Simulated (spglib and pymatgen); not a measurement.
## TiPd$_{3}$ in Pm-3m

Space group Pm-3m (No. 221); a = 3.898 Å, b = 3.898 Å, c = 3.898 Å, α = 90.00°, β = 90.00°, γ = 90.00°

```json
[
 {"atom": "Ti", "site": "1a", "symmetry": "m-3m", "x": "0.0000", "y": "0.0000", "z": "0.0000"},
 {"atom": "Pd", "site": "3c", "symmetry": "4/mm.m", "x": "0.0000", "y": "0.5000", "z": "0.5000"}
]
```

**Question.** List all atoms of the conventional cell.

**Answer.** 4 atoms, in fractional coordinates:

| atom | x | y | z |
|---|---|---|---|
| Ti | 0.0000 | 0.0000 | 0.0000 |
| Pd | 0.0000 | 0.5000 | 0.5000 |
| Pd | 0.5000 | 0.0000 | 0.5000 |
| Pd | 0.5000 | 0.5000 | 0.0000 |

The structure is the DFT-relaxed one (GGA, GGA+U or r2SCAN) of Materials Project entry mp-636328. Analysis: spglib and pymatgen, 0.01 Å.
